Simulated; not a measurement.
The size of the site moment on Co in a series of structures.

Cell A: a slab of Co (hcp, P6₃/mmc) cut along (0001), 8 atoms, hexagonal cell of 2.49 Å (5.4 Å²), symmetry P-3m1, 14.0 Å thick under 16 Å of vacuum, in-plane vectors held at the crystal's; planes from bottom to top: Co × 8; all atoms within 0.5 Å of the crystal's sites, so no reconstruction; spin state with PBE: parallel moments, net moment 13.2 μB a cell, k-point mesh 21×21×1.
```yaml
crystal:
  lattice:
    - [2.49334, 0.00000, 0.00000]
    - [1.24667, 2.15929, 0.00000]
    - [0.00000, 0.00000, 30.09782]
  atoms:
    - { symbol: Co, position: [0.66667, 0.66667, 0.26662] }
    - { symbol: Co, position: [0.00000, 0.00000, 0.33172] }
    - { symbol: Co, position: [0.66667, 0.66667, 0.39971] }
    - { symbol: Co, position: [0.00000, 0.00000, 0.46627] }
    - { symbol: Co, position: [0.66667, 0.66667, 0.53373] }
    - { symbol: Co, position: [0.00000, 0.00000, 0.60029] }
    - { symbol: Co, position: [0.66667, 0.66667, 0.66828] }
    - { symbol: Co, position: [0.00000, 0.00000, 0.73338] }
```

Cell B: a slab of Co (hcp, P6₃/mmc) cut along (0001), 33 atoms, hexagonal cell of 4.99 Å (21.5 Å²), symmetry P3m1, 15.0 Å thick under 16 Å of vacuum, in-plane vectors held at the crystal's; planes from bottom to top: Co4 × 8 | H; added, foreign or displaced atoms, above the top plane: H bound to 3 Co at 1.73 Å; spin state with PBE: parallel moments, net moment 52.1 μB a cell, k-point mesh 8×8×1.
```
Co32H
1.0
    4.98667     0.00000     0.00000
    2.49334     4.31858     0.00000
    0.00000     0.00000    30.68346
Co H
32 1
Direct
  0.83330   0.33335   0.26130
  0.33335   0.33335   0.26130
  0.83333   0.83333   0.26129
  0.33335   0.83330   0.26130
  0.99998   0.99998   0.32515
  0.50004   0.99998   0.32515
  0.99998   0.50004   0.32515
  0.50000   0.50000   0.32516
  0.83332   0.33334   0.39176
  0.33334   0.33334   0.39176
  0.83333   0.83333   0.39177
  0.33334   0.83332   0.39176
  0.00002   0.00002   0.45707
  0.49996   0.00002   0.45707
  0.00002   0.49996   0.45707
  0.50000   0.50000   0.45703
  0.83327   0.33337   0.52312
  0.33337   0.33337   0.52312
  0.83333   0.83333   0.52323
  0.33337   0.83327   0.52312
  0.99989   0.99989   0.58847
  0.50022   0.99989   0.58847
  0.99989   0.50022   0.58847
  0.50000   0.50000   0.58833
  0.83347   0.33326   0.65491
  0.33326   0.33326   0.65491
  0.83333   0.83333   0.65524
  0.33326   0.83347   0.65491
  0.99867   0.99867   0.71933
  0.50266   0.99867   0.71933
  0.99867   0.50266   0.71933
  0.50000   0.50000   0.71830
  0.16667   0.16667   0.75020
```

Cell C: a slab of Co (hcp, P6₃/mmc) cut along (0001), 9 atoms, hexagonal cell of 2.49 Å (5.4 Å²), symmetry P3m1, 15.0 Å thick under 16 Å of vacuum, in-plane vectors held at the crystal's; planes from bottom to top: Co × 8 | H, its two faces unlike (dipole correction applied); added, foreign or displaced atoms, above the top plane: H bound to 3 Co at 1.70 Å; spin state with PBE: parallel moments, net moment 12.7 μB a cell, k-point mesh 21×21×1.
```yaml
crystal:
  lattice:
    - [2.49334, 0.00000, 0.00000]
    - [1.24667, 2.15929, 0.00000]
    - [0.00000, 0.00000, 30.68346]
  atoms:
    - { symbol: Co, position: [0.66667, 0.66667, 0.26038] }
    - { symbol: Co, position: [0.00000, 0.00000, 0.32424] }
    - { symbol: Co, position: [0.66667, 0.66667, 0.39088] }
    - { symbol: Co, position: [0.00000, 0.00000, 0.45628] }
    - { symbol: Co, position: [0.66667, 0.66667, 0.52223] }
    - { symbol: Co, position: [0.00000, 0.00000, 0.58787] }
    - { symbol: Co, position: [0.66667, 0.66667, 0.65370] }
    - { symbol: Co, position: [0.00000, 0.00000, 0.71894] }
    - { symbol: H, position: [0.33333, 0.33333, 0.74839] }
```

Computed with an electronic-structure code (plane waves, PAW), the program's default PAW set, cutoff 420 eV, 500 eV for r2SCAN. The structures are at rest with PBE, within the held lattices; other levels are single points on them. Neutral cells; Fermi-Dirac smearing of at most 0.10 eV in the solids, energies taken to zero width. The lattices are those relaxed with PBE, so at other levels the solids can be strained, which adds to the spread. Larger cells are relaxed from a start prepared with the learned potential CHGNet, on a coarser mesh till forces fall under 0.03 eV/Å, which some starts already meet. Cells are local rest points, mostly with their start's symmetry. Spin states are those reached from the starting moments, not proven ground states. Values are for these cell sizes. A dispersion term ran beside these levels; it doesn't touch the electrons. Spin density integrated in a sphere around each atom; mean over the atoms, with the range where they differ.

Values (μB):

```
cell                  PBE               r2SCAN
----  -------------------  -------------------
A     1.72 (1.69 to 1.78)  1.92 (1.90 to 1.98)
B     1.69 (1.51 to 1.82)  1.92 (1.77 to 2.03)
C     1.64 (1.20 to 1.78)  1.88 (1.55 to 1.99)
```

With PBE the value is lowest for C and highest for A. With r2SCAN the value differs by no more than 0.04 μB between the cells.

The program is a quantum-chemistry and plane-wave code.
